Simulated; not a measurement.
Worked example: self-consistent single point of a (111) slab of Li2Se (cut from a parent of space group no. 225; 9 atoms in the cell).

Computed with LDA (PW92), default PAW files made with PBE (plane waves).

The change in words: vacuum of 8 angstrom (first run: 14 Å); efield.axis: default → 3; efield.dipole_correction: default → true. Reference geometry:
```xyz
9
Lattice="4.2214 0.0000 0.0000 2.1107 3.6559 0.0000 0.0000 0.0000 22.6170" Properties=species:S:1:pos:R:3 pbc="T T T"
Li     4.2214     2.4372     7.0000
Li     2.1107     1.2186     8.7234
Li     0.0000     0.0000    10.4468
Li     4.2214     2.4372    12.1702
Li     2.1107     1.2186    13.8936
Li     0.0000     0.0000    15.6170
Se     0.0000     0.0000     7.8617
Se     2.1107     1.2186    11.3085
Se     4.2214     2.4372    14.7553
```

Reference input (self-consistent single point, DFT, LDA (PW92), plane waves, default PAW files made with PBE): basis.ecutwfc = 420 eV; kpoints.mp_grid.grid = 6 6 1; hamiltonian.xc = lda; hamiltonian.pseudopotentials = {kind: paw} (the program's default PAW files); scf.occupations.method = fermi_dirac; scf.occupations.width = 0.01 eV. This run's input differs from it in these lines:

Input for the program:
```diff
@@ -4,13 +4,13 @@
     - [2.110714, 3.655863, 0.000000]
-    - [0.000000, 0.000000, 22.616999]
+    - [0.000000, 0.000000, 16.616986]
   atoms:
-    - { symbol: Li, position: [0.666667, 0.666667, 0.309502] }
-    - { symbol: Li, position: [0.333333, 0.333333, 0.385701] }
-    - { symbol: Li, position: [0.000000, 0.000000, 0.461900] }
-    - { symbol: Li, position: [0.666667, 0.666667, 0.538100] }
-    - { symbol: Li, position: [0.333333, 0.333333, 0.614299] }
-    - { symbol: Li, position: [0.000000, 0.000000, 0.690498] }
-    - { symbol: Se, position: [0.000000, 0.000000, 0.347602] }
+    - { symbol: Li, position: [0.666667, 0.666667, 0.240718] }
+    - { symbol: Li, position: [0.333333, 0.333333, 0.344430] }
+    - { symbol: Li, position: [0.000000, 0.000000, 0.448143] }
+    - { symbol: Li, position: [0.666667, 0.666667, 0.551857] }
+    - { symbol: Li, position: [0.333333, 0.333333, 0.655570] }
+    - { symbol: Li, position: [0.000000, 0.000000, 0.759282] }
+    - { symbol: Se, position: [0.000000, 0.000000, 0.292575] }
     - { symbol: Se, position: [0.333333, 0.333333, 0.500000] }
-    - { symbol: Se, position: [0.666667, 0.666667, 0.652398] }
+    - { symbol: Se, position: [0.666667, 0.666667, 0.707425] }
 basis:
@@ -22,2 +22,5 @@
   pseudopotentials: { kind: paw }
+efield:
+  axis: 3
+  dipole_correction: true
 scf:
@@ -27,3 +30,2 @@
   eigenvalues: true
-  stress: true
```

The program printed (abridged):

```
SCF iter   1: F=—  HF=-17370.518061 eV  |F-HF|=—  |Δ(HF+E_count)|=         —  Δρ=4.36e-3  dr2=2.10e-2  ethr=1.77e-3  p=0.000 e·Å  D=4.40e-14 V/Å  ΔV_dip=-0.00 eV  dr2_dipole=2.69e-9  V_vac-E_F(+/−)=2.84/2.84 eV  ⟨swp⟩=9.1  Hψ=1368  notcnv=0  defer=2
all-band conjugate gradients solve this SCF's bands
efield: sawtooth ramp at fractional position 0.9500 (placed from the atoms, in the widest stretch of the axis that holds none …
   [... lines left out ...]
WARN: efield: at this solve's end the planar-averaged density reaches 9.64e-4 e/Å³ inside the ramp window [0.8898, 0.1102] (bound 1e-5 e/Å³) …
SCF 1 converged in 7 iterations: F = -17370.486181 eV  dr2 = 2.39e-8
Free energy (F): -17370.486181 eV
Internal energy: -17370.486181 eV  (E = F + TS)
E sigma→0 (E₀):  -17370.486181 eV
Fermi energy:    1.790162 eV
Dipole field:    D = 0.000006 V/Å  (p = 0.000009 e·Å, saw-weighted, corrected)
Work function:   Φ+ = withheld (plateau slope 8.5e-2 eV/Å)   Φ− = withheld (plateau slope 8.5e-2 eV/Å)
Levels:          The Fermi level and band energies are counted from a zero that moves with the ramp; work functions are not
Vacuum region:   at the solve's end the planar-averaged density reaches 9.64e-4 e/Å³ inside the ramp window [0.8898, 0.1102] (bound 1e-5 e/Å³)
--- Forces (eV/Å), atoms counted from 1 ---
  atom   1  Li     0.00000000     0.00000000     0.40579564
  atom   2  Li    -0.00000000    -0.00000000     0.03724539
  atom   3  Li     0.00000000     0.00000000     0.01061373
  atom   4  Li    -0.00000000    -0.00000000    -0.01060914
  atom   5  Li     0.00000000     0.00000000    -0.03724036
  atom   6  Li    -0.00000000    -0.00000000    -0.40579597
  atom   7  Se    -0.00000000     0.00000000    -0.24884126
  atom   8  Se    -0.00000000     0.00000000    -0.00000696
  atom   9  Se     0.00000000    -0.00000000     0.24883168
```

The run converged in 7 iterations. Against the reference run the free energy stays essentially unchanged (within 1 meV/atom), the largest force hardly changes (0.405 to 0.406 eV/Å) and the gap on the mesh goes from 2.707 to 2.559 eV.

The starting cell has typed, rounded lattice constants, without a prior relaxation at this level. The slab is cut from that crystal, and its faces are unrelaxed. Its lattice was rescaled by up to half a per cent. Spin polarisation is off, though cut faces can carry moments; a gap of a slab can lie between surface states.
